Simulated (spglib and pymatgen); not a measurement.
LaInPt in P-62m

```cif
data_In3La3Pt3
_chemical_formula_sum 'La3 In3 Pt3'
_space_group_name_H-M_alt 'P-62m'
_space_group_IT_number 189
_space_group_name_Hall 'P -6 -2'
_cell_length_a 7.72094
_cell_length_b 7.72094
_cell_length_c 4.18450
_cell_angle_alpha 90.000
_cell_angle_beta 90.000
_cell_angle_gamma 120.000
loop_
_atom_site_label
_atom_site_type_symbol
_atom_site_symmetry_multiplicity
_atom_site_Wyckoff_symbol
_atom_site_fract_x
_atom_site_fract_y
_atom_site_fract_z
_atom_site_occupancy
La1 La 3 g 0.41395 0.41395 0.50000 1
In1 In 3 f 0.00000 0.24493 0.00000 1
Pt1 Pt 2 c 0.33333 0.66667 0.00000 1
Pt2 Pt 1 b 0.00000 0.00000 0.50000 1
```

**Question.** How many optical modes are there at Γ, of which symmetry, and which show in IR and Raman spectra?

**Answer.** Point group -6m2, 9 atoms in the primitive cell, 27 modes. Γ = 2A1' + 2A2' + 7E' + A1'' + 4A2'' + 2E''. Acoustic: E' + A2''. IR active: 6E' + 3A2''. Raman active: 2A1' + 6E' + 2E''. Silent: 2A2' + A1''. (Labels as in phonopy's character tables, standard setting.)

Structure: Materials Project mp-20451, relaxed with DFT. (spglib and pymatgen; tolerance 0.01 Å.)
